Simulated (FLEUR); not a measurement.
FLEUR run on CdTe (R3m, 2 atoms in the cell): self-consistent single point.

Computed with PBE, all-electron FLAPW (FLEUR), scalar-relativistic valence.

The change in words: lattice scaled by 0.98; Kmax: 4.1 1/bohr → 5.42 1/bohr; Gmax: 12.3 1/bohr → 16.3 1/bohr; GmaxXC: 12.3 1/bohr → 16.3 1/bohr. Reference geometry:
```
CELL_PARAMETERS angstrom
      0.00000     3.24972     3.24972
      3.24972     0.00000     3.24972
      3.24972     3.24972     0.00000
ATOMIC_POSITIONS crystal
  Cd 0.00444 0.00444 0.00444
  Te 0.25000 0.25000 0.25000
```

Reference input (self-consistent single point, DFT, PBE, all-electron FLAPW (FLEUR), scalar-relativistic valence): Kmax = 4.1 1/bohr; GmaxXC = 12.3 1/bohr; xcFunctional = pbe; jspins = 1; l_soc = F; mode = hist; fermiSmearingEnergy = 0.00183747 Htr; mesh (inpgen div1-3) = 3 3 3; inpgen gamma flag = false; Gmax = 12.3 1/bohr; numbands = 0; maxIterBroyd = 15. This run's input differs from it in these lines:

```diff
@@ -3,5 +3,5 @@
 &input film=f /
-0.0000000000 6.1410807817 6.1410807817
-6.1410807817 0.0000000000 6.1410807817
-6.1410807817 6.1410807817 -0.0000000000
+-0.0000000000 6.0182599220 6.0182599220
+6.0182599220 -0.0000000000 6.0182599220
+6.0182599220 6.0182599220 -0.0000000000
 1.0
@@ -23,3 +23,3 @@
    <calculationSetup>
-      <cutoffs Kmax="4.1" Gmax="12.3" GmaxXC="12.3" numbands="0"/>
+      <cutoffs Kmax="5.42" Gmax="16.3" GmaxXC="16.3" numbands="0"/>
       <scfLoop itmax="80" minDistance="0.00001" maxIterBroyd="15" imix="Anderson" alpha="0.05" precondParam="0.0" spinf="2.0"/>
@@ -43,5 +43,5 @@
          <bravaisMatrix>
-            <row-1>    0.0000000000000000     6.1410807817000004     6.1410807817000004</row-1>
-            <row-2>    6.1410807817000004     0.0000000000000000     6.1410807817000004</row-2>
-            <row-3>    6.1410807817000004     6.1410807817000004     0.0000000000000000</row-3>
+            <row-1>    0.0000000000000000     6.0182599220000004     6.0182599220000004</row-1>
+            <row-2>    6.0182599220000004     0.0000000000000000     6.0182599220000004</row-2>
+            <row-3>    6.0182599220000004     6.0182599220000004     0.0000000000000000</row-3>
          </bravaisMatrix>
```

Output (repeated stretches shortened):

```
 Iteration:     1   Distance:       5.25990413 me/bohr^3
 Iteration:     2   Distance:       4.80102677 me/bohr^3
 Iteration:     3   Distance:       2.87219511 me/bohr^3
 Iteration:     4   Distance:       0.89359795 me/bohr^3
 Iteration:     5   Distance:       0.64217581 me/bohr^3
   [... 8 lines left out ...]
 Iteration:    14   Distance:       0.00003072 me/bohr^3
 Iteration:    15   Distance:       0.00001243 me/bohr^3
 Iteration:    16   Distance:       0.00001131 me/bohr^3
 Iteration:    17   Distance:       0.00000607 me/bohr^3
 Reset of history
 Run finished successfully
 Stop message:
   Structural relaxation: new displacements generated

[file out, last iteration]
             iter=     18
[...]
          total density-effective poten   -2.0542302211E+04
          total charge density-energy d   -3.3099480747E+02
 Updated energy parameters for spin:           1
[...]
 fermi energy and band-weighting factors:
    0.664723    0.716525    0.716525

[...]
FERMIE:
          first approx. to ef    (T=0)  :   0.205364 htr   (energy of the highest occ. eigenvalue)
          number of occ. states  (T=0)  :        102
          first approx. to seigv (T=0)  : -24.639095 htr
          sum of weights of occ. states :  17.000000
          sum of semicore charge        :   0.000000 e
FERHIS:  Fermi-Energy by histogram:
          bandgap                     :   0.032617 htr
   [... lines left out ...]
          charge neutrality (T=0)     :   0.000000    (zero if the highest occ. eigenvalue is "entirely" occupied)
 Direct bandgap for spin            1 :    3.2617122113792696E-002  Htr
 ---->    free energy=                    -12392.9535748618 htr
   [... lines left out ...]
      extrapolation for T->0
 ---->    total electron energy=          -12392.9535748618 htr
 ***** TOTAL FORCES ON ATOMS *****
 TOTAL FORCE FOR ATOM TYPE=  1  X=  0.053   Y=  0.053   Z=  0.053
                       FX_TOT=-0.003426 FY_TOT=-0.003426 FZ_TOT=-0.003426
 TOTAL FORCE FOR ATOM TYPE=  2  X=  3.009   Y=  3.009   Z=  3.009
                       FX_TOT= 0.003427 FY_TOT= 0.003427 FZ_TOT= 0.003427
```

The run converged in 17 iterations. FLEUR gives forces in its relaxation mode, with a further iteration, so its stop message speaks of a relaxation. Against the reference run the free energy goes up by 43.3 meV/atom and the gap on the mesh goes from 0.694 to 0.888 eV.

The starting cell has typed, rounded lattice constants, without a prior relaxation at this level. Its lattice was rescaled by up to half a per cent. One atom was moved a little off its site on purpose. For this run, on top of that: lattice scaled by 0.98. Spin-orbit coupling is off. Values depend on the basis (sphere radii, cutoffs, local orbitals), which need not be converged.

Cost on one core of a shared machine: roughly 70 s.
